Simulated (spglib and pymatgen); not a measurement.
Space group P-62m (No. 189); a = 7.590 Å, b = 7.590 Å, c = 4.018 Å, α = 90.00°, β = 90.00°, γ = 120.00°

```csv
atom,site,symmetry,x,y,z
Yb,3f,m2m,0.0000,0.4034,0.0000
In,3g,m2m,0.2604,0.2604,0.5000
Pt,2d,-6..,0.3333,0.6667,0.5000
Pt,1a,-62m,0.0000,0.0000,0.0000
```

Decompose the zone-centre vibrations into irreducible representations and say which are IR or Raman active.

Point group -6m2, 9 atoms in the primitive cell, 27 modes. Γ = 2A1' + 2A2' + 7E' + A1'' + 4A2'' + 2E''. Acoustic: E' + A2''. IR active: 6E' + 3A2''. Raman active: 2A1' + 6E' + 2E''. Silent: 2A2' + A1''. (Labels as in phonopy's character tables, standard setting.)

The structure is the DFT-relaxed one (GGA, GGA+U or r2SCAN) of Materials Project entry mp-1078378. (spglib and pymatgen; tolerance 0.01 Å.)
